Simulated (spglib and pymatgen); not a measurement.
An unreduced description of a crystal follows.

```
CELL_PARAMETERS angstrom
      0.00000     0.00000    -4.15927
      8.17723    16.40528    -4.15927
      8.17723     0.00000    -4.15927
ATOMIC_POSITIONS crystal
  La 0.49068 0.79338 0.28854
  La 0.92626 0.51676 0.06516
  La 0.18590 0.29338 0.52890
  La 0.18590 0.01676 0.80552
  La 0.75032 0.29338 0.02890
  La 0.75032 0.01676 0.30552
  La 0.49068 0.51676 0.56516
  La 0.92626 0.79338 0.78854
  S  0.72513 0.47232 0.85442
  S  0.47441 0.33782 0.73964
  S  0.40063 0.65507 0.89562
  S  0.95145 0.97232 0.60514
  S  0.20217 0.83782 0.98892
  S  0.47441 0.97232 0.10514
  S  0.59781 0.15507 0.69844
  S  0.09124 0.15507 0.90332
  S  0.30382 0.65507 0.69074
  S  0.27595 0.15507 0.19844
  S  0.72513 0.83782 0.48892
  S  0.20217 0.47232 0.35442
  S  0.07877 0.65507 0.39562
  S  0.58534 0.65507 0.19074
  S  0.95145 0.33782 0.23964
  S  0.37276 0.15507 0.40332
```

Task: Determine the space group and list the independent atoms.

Result: Orthorhombic, point group mmm, Pearson symbol oP24; the primitive cell holds 24 atoms. Sites, in one of the equivalent choices of origin:

Space group Pnma (No. 62); a = 8.177 Å, b = 16.405 Å, c = 4.159 Å, α = 90.00°, β = 90.00°, γ = 90.00°

| atom | site | symmetry | x | y | z |
|---|---|---|---|---|---|
| La | 8d | 1 | 0.1298 | 0.1117 | 0.2178 |
| S | 8d | 1 | 0.1254 | 0.5672 | 0.2385 |
| S | 4c | .m. | 0.3937 | 0.2500 | 0.1408 |
| S | 4c | .m. | 0.0986 | 0.2500 | 0.6609 |

Structure: Materials Project mp-1508, relaxed with DFT. By spglib and pymatgen, symprec 0.01 Å.
